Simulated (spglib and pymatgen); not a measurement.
```cif
data_Er4O12Zr3
_chemical_formula_sum 'Er4 Zr3 O12'
_space_group_name_H-M_alt 'P-1'
_space_group_IT_number 2
_space_group_name_Hall '-P 1'
_cell_length_a 6.28399
_cell_length_b 6.32000
_cell_length_c 6.47213
_cell_angle_alpha 99.814
_cell_angle_beta 98.748
_cell_angle_gamma 99.530
loop_
_atom_site_label
_atom_site_type_symbol
_atom_site_symmetry_multiplicity
_atom_site_Wyckoff_symbol
_atom_site_fract_x
_atom_site_fract_y
_atom_site_fract_z
_atom_site_occupancy
Er1 Er 2 i 0.61130 0.30090 0.13500 1
Er2 Er 2 i 0.30530 0.13550 0.61020 1
Zr1 Zr 1 a 0.00000 0.00000 0.00000 1
Zr2 Zr 2 i 0.15030 0.60410 0.32690 1
O1 O 2 i 0.96980 0.32260 0.11060 1
O2 O 2 i 0.31550 0.06880 0.94020 1
O3 O 2 i 0.07980 0.91790 0.30890 1
O4 O 2 i 0.58610 0.18700 0.43330 1
O5 O 2 i 0.17300 0.42920 0.57390 1
O6 O 2 i 0.41520 0.58160 0.17870 1
```

**Question.** With the formal charges Er +3, Zr +4, O -2, give the electrostatic site potentials and the Ewald energy per formula unit.

**Answer.** Ewald energy -716.26 eV per Er4Zr3O12 (-69109 kJ/mol). Potentials: Er (2i at 0.611, 0.301, 0.135) -32.35 V, Er (2i at 0.305, 0.135, 0.610) -32.07 V, Zr (1a) -41.61 V, Zr (2i) -41.12 V, O (2i at 0.970, 0.323, 0.111) 23.47 V, O (2i at 0.316, 0.069, 0.940) 22.33 V, O (2i at 0.080, 0.918, 0.309) 23.43 V, O (2i at 0.586, 0.187, 0.433) 22.43 V, O (2i at 0.173, 0.429, 0.574) 23.79 V, O (2i at 0.415, 0.582, 0.179) 22.21 V (zero of potential: the cell average). This is the point-charge term alone, without repulsion, polarisation or covalency.

Coordinates from mp-1225650 of the Materials Project (computed, not measured). By spglib and pymatgen, symprec 0.01 Å.
